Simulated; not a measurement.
Unnamed-code run on CdS (P3m1, 4 atoms in the cell): self-consistent single point.

Level of theory: PBEsol, default PAW files made with PBE (plane waves; the unnamed code).

The change in words: lattice scaled by 0.98; basis.ecutrho_ratio: default → 16. Reference geometry:
```
CELL_PARAMETERS angstrom
      2.07621    -3.59610     0.00000
      2.07621     3.59610     0.00000
      0.00000     0.00000     6.74016
ATOMIC_POSITIONS crystal
  Cd 0.66667 0.33333 0.50742
  Cd 0.33333 0.66667 0.00000
  S  0.66667 0.33333 0.87700
  S  0.33333 0.66667 0.37700
```

Reference input (self-consistent single point, DFT, PBEsol, plane waves, default PAW files made with PBE): basis.ecutwfc = 30.9 Ry; kpoints.mp_grid.grid = 7 7 4; hamiltonian.xc = pbesol; hamiltonian.pseudopotentials = {kind: paw} (the program's default PAW files); scf.occupations.method = fermi_dirac; scf.occupations.width = 0.0015 Ry. This run's input differs from it in these lines:

Input for the unnamed code:
```diff
@@ -2,5 +2,5 @@
   lattice:
-    - [2.07621000, -3.59610100, 0.00000000]
-    - [2.07621000, 3.59610100, 0.00000000]
-    - [0.00000000, 0.00000000, 6.74016000]
+    - [2.03468600, -3.52417900, 0.00000000]
+    - [2.03468600, 3.52417900, 0.00000000]
+    - [0.00000000, 0.00000000, 6.60535700]
   atoms:
@@ -12,2 +12,3 @@
   ecutwfc: 30.9 Ry
+  ecutrho_ratio: 16
 kpoints:
```

Output (repeated stretches shortened):

```
SCF iter   1: F=—  HF=-18140.417163 eV  |F-HF|=—  |Δ(HF+E_count)|=         —  Δρ=5.26e-3  dr2=3.40e-2  ethr=1.77e-3  ⟨swp⟩=6.2  Hψ=3690  notcnv=0
all-band conjugate gradients solve this SCF's bands
preconditioner: auto → Resta (q_TF=auto, 2.469 Å⁻¹)
SCF iter   2: F=—  HF=-18140.409062 eV  |F-HF|=—  |Δ(HF+E_count)|=   8.10e-3  Δρ=2.04e-3  dr2=6.13e-3  ethr=6.54e-5  ⟨swp⟩=3.0  Hψ=1732  notcnv=0  defer=47
   [... lines left out ...]
SCF iter   4: F=—  HF=-18140.407550 eV  |F-HF|=—  |Δ(HF+E_count)|=   4.58e-5  Δρ=2.06e-4  dr2=5.58e-5  ethr=4.90e-7  ⟨swp⟩=2.3  Hψ=1346  notcnv=0  defer=47
SCF iter   5: F=—  HF=-18140.407616 eV  |F-HF|=—  |Δ(HF+E_count)|=   6.58e-5  Δρ=4.89e-5  dr2=3.01e-6  ethr=1.07e-7  ⟨swp⟩=2.6  Hψ=1443  notcnv=0  defer=47
SCF iter   6: F=—  HF=-18140.407622 eV  |F-HF|=—  |Δ(HF+E_count)|=   5.75e-6  Δρ=1.33e-5  dr2=2.31e-7  ethr=5.80e-9  ⟨swp⟩=2.0  Hψ=1353  notcnv=0  defer=47
SCF iter   7: F=-18140.407623 eV  HF=-18140.407622 eV  |F-HF|=2.73e-8  |Δ(HF+E_count)|=   5.36e-7  Δρ=3.21e-6  dr2=1.41e-8  ethr=1.92e-10  ⟨swp⟩=8.2  Hψ=4031  notcnv=0
SCF 1 converged in 7 iterations: F = -18140.407623 eV  dr2 = 1.41e-8
Free energy (F): -18140.407623 eV
Internal energy: -18140.407623 eV  (E = F + TS)
E sigma→0 (E₀):  -18140.407623 eV
Fermi energy:    8.078144 eV
--- Forces (eV/Å), atoms counted from 1 ---
  atom   1  Cd    -0.00000000    -0.00000000    -0.39668416
  atom   2  Cd     0.00000000     0.00000000     0.08321237
  atom   3  S      0.00000000    -0.00000000     0.25299272
  atom   4  S      0.00000000     0.00000000     0.06050220
--- Stress (GPa, compression-positive) ---
        2.417429       0.000000       0.000000
        0.000000       2.417429       0.000000
        0.000000       0.000000       3.832182
  P = ⅓ Tr σ = 2.8890 GPa (28.890 kbar)
  The stress holds the Pulay correction. Without it, at fixed plane waves, as pw.x and ABINIT print it: P = 2.8646 GPa
```

The run converged in 7 iterations. Against the reference run the free energy goes up by 7.5 meV/atom, the pressure goes from -1.04 to 2.89 GPa, the largest force goes from 0.339 to 0.397 eV/Å and the gap on the mesh goes from 1.042 to 1.177 eV.

The starting cell has typed, rounded lattice constants, without a prior relaxation at this level. Its lattice was rescaled by up to half a per cent. One atom was moved a little off its site on purpose. For this run, on top of that: lattice scaled by 0.98. The unnamed code's pressure includes its estimate of the finite-basis (Pulay) stress.
